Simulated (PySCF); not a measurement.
Gas-phase reaction: 3 GeCl2 + CCl4 = 3 GeCl3 + CCl

Computed with PySCF (xtb for GFN2) and rigid-rotor harmonic-oscillator thermochemistry at 1 bar. † marks an energy on the PBE0/def2-TZVP geometry and frequencies; other levels use their own. 6-31G* has spherical d functions here. Open shells (unrestricted): GeCl3 (multiplicity 2), CCl (multiplicity 2, electronic degeneracy 4); the rest are closed-shell singlets. GFN2 has no spin-polarisation term. Spin-orbit splitting is ignored; it lowers the true energy and changes the entropy of CCl. B3LYP is the form with VWN-RPA correlation. Ge: all electrons, no relativistic terms. GeCl3: computed as isolated molecules; such fragments, hydroxides, amides, oligomers or adducts are transient or little studied in the gas. The harmonic model lacks anharmonicity and excited electronic states, which grow with temperature; levels with a mode under 35 cm⁻¹ are left out.

ΔH° and ΔS° at 298 K: B3LYP/6-31G* 303 kJ, 42 J/K; B3LYP/def2-TZVP† 282 kJ, 37 J/K; GFN2-xTB 484 kJ, 57 J/K; HF/6-31G* 89 kJ, 34 J/K; PBE0/def2-QZVP† 266 kJ, 37 J/K; ωB97X-V/def2-TZVP† 271 kJ, 37 J/K.

Q: With the heat capacities included, give log10 K (1 bar) at 500, 800, 1000, 1200, 1800 K from B3LYP/6-31G*, B3LYP/def2-TZVP†, GFN2-xTB, HF/6-31G*, PBE0/def2-QZVP†, ωB97X-V/def2-TZVP†.

A: 
```csv
T (K),B3LYP/6-31G*,B3LYP/def2-TZVP†,GFN2-xTB,HF/6-31G*,PBE0/def2-QZVP†,ωB97X-V/def2-TZVP†
500,-29.4,-27.4,-47.5,-7.4,-25.8,-26.3
800,-17.4,-16.3,-28.4,-3.8,-15.2,-15.6
1000,-13.4,-12.5,-22.0,-2.6,-11.7,-12.0
1200,-10.7,-10.0,-17.8,-1.7,-9.3,-9.5
1800,-6.2,-5.8,-10.6,-0.3,-5.4,-5.5
```
